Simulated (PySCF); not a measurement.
Gas-phase reaction: TiCl₄ + 2 Cl₂ + Ti(OH)₄ = 2 TiCl₄.H₂O + O₂

Computed with PySCF and rigid-rotor harmonic-oscillator thermochemistry at 1 bar. † marks an energy on the PBE0/def2-TZVP geometry and frequencies; other levels use their own. MP2 and CCSD(T) freeze the core. Open shells (unrestricted): O₂ (multiplicity 3); the rest are closed-shell singlets. Adducts (TiCl₄.H₂O) have no counterpoise correction, and HF, PBE, BLYP, B3LYP and PBE0 lack dispersion. Ti(OH)₄, TiCl₄.H₂O: computed as isolated molecules; such fragments, hydroxides, amides, oligomers or adducts are transient or little studied in the gas. MP2 isn't extrapolated to the basis-set limit; its ΔH°(298 K) is -146.3 kJ in def2-SVP and -65.2 kJ in def2-TZVPP. CCSD(T) isn't extrapolated to the basis-set limit. The harmonic model lacks anharmonicity and excited electronic states, which grow with temperature; levels with a mode under 35 cm⁻¹ are left out. Soft modes under 120 cm⁻¹ make the harmonic entropy rough for TiCl₄, TiCl₄.H₂O. Warning, large T1 diagnostic: Ti(OH)₄, TiCl₄, TiCl₄.H₂O (CCSD(T)/def2-SVP†).

ΔH° and ΔS° at 298 K: CCSD(T)/def2-SVP† -128 kJ, -108 J/K; M06-2X/def2-TZVP† -41 kJ, -108 J/K; MP2/def2-TZVPP† -65 kJ, -108 J/K; PBE/def2-SVP -115 kJ, -113 J/K; PBE/def2-TZVP† -34 kJ, -108 J/K.

With the heat capacities included, give log10 K (1 bar) at 500, 800, 1200, 1800, 2500 K from CCSD(T)/def2-SVP†, M06-2X/def2-TZVP†, MP2/def2-TZVPP†, PBE/def2-SVP, PBE/def2-TZVP†.


```json
[
 {"T (K)": "500", "CCSD(T)/def2-SVP†": "7.8", "M06-2X/def2-TZVP†": "-1.3", "MP2/def2-TZVPP†": "1.2", "PBE/def2-SVP": "6.2", "PBE/def2-TZVP†": "-2.1"},
 {"T (K)": "800", "CCSD(T)/def2-SVP†": "2.8", "M06-2X/def2-TZVP†": "-2.9", "MP2/def2-TZVPP†": "-1.3", "PBE/def2-SVP": "1.7", "PBE/def2-TZVP†": "-3.4"},
 {"T (K)": "1200", "CCSD(T)/def2-SVP†": "0.1", "M06-2X/def2-TZVP†": "-3.7", "MP2/def2-TZVPP†": "-2.7", "PBE/def2-SVP": "-0.8", "PBE/def2-TZVP†": "-4.0"},
 {"T (K)": "1800", "CCSD(T)/def2-SVP†": "-1.7", "M06-2X/def2-TZVP†": "-4.2", "MP2/def2-TZVPP†": "-3.5", "PBE/def2-SVP": "-2.3", "PBE/def2-TZVP†": "-4.4"},
 {"T (K)": "2500", "CCSD(T)/def2-SVP†": "-2.6", "M06-2X/def2-TZVP†": "-4.4", "MP2/def2-TZVPP†": "-3.9", "PBE/def2-SVP": "-3.1", "PBE/def2-TZVP†": "-4.6"}
]
```
